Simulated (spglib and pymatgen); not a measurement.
Simulated powder pattern, Co Kα, λ = 1.79026 Å (kinematic, ideal powder, no thermal factors, no anomalous dispersion; the 14 strongest lines at most, above 1 %, up to 2θ = 90°):

```tsv
2θ (°)	I/Imax (%)
26.47	100
26.51	100
26.80	94
37.81	95
38.02	100
38.05	100
46.95	43
54.50	30
54.59	30
55.22	27
61.84	22
68.40	42
68.46	42
68.87	43
```

Q: Pick the candidate that matches the pattern.
A) NaTaO3, Cmcm (No. 63), a = 7.7255 Å, b = 7.8077 Å, c = 7.8203 Å, α = β = γ = 90.00°
B) Na2Si2O5, Pbcn (No. 60), a = 6.3877 Å, b = 4.8743 Å, c = 15.4271 Å, α = β = γ = 90.00°
C) NaIO3, Pnma (No. 62), a = 6.3727 Å, b = 8.0074 Å, c = 5.7129 Å, α = β = γ = 90.00°
D) Na2SO4, Pnma (No. 62), a = 9.4383 Å, b = 6.9326 Å, c = 5.1959 Å, α = β = γ = 90.00°

A: A, NaTaO3, Cmcm (No. 63), a = 7.7255 Å, b = 7.8077 Å, c = 7.8203 Å, α = β = γ = 90.00°

Other candidates: NaIO3, DFT-relaxed, Materials Project mp-22989; Na2SO4, DFT-relaxed, Materials Project mp-505274; Na2Si2O5, DFT-relaxed, Materials Project mp-16970.

Structure: Materials Project mp-4699, relaxed with DFT. By spglib and pymatgen, symprec 0.01 Å.
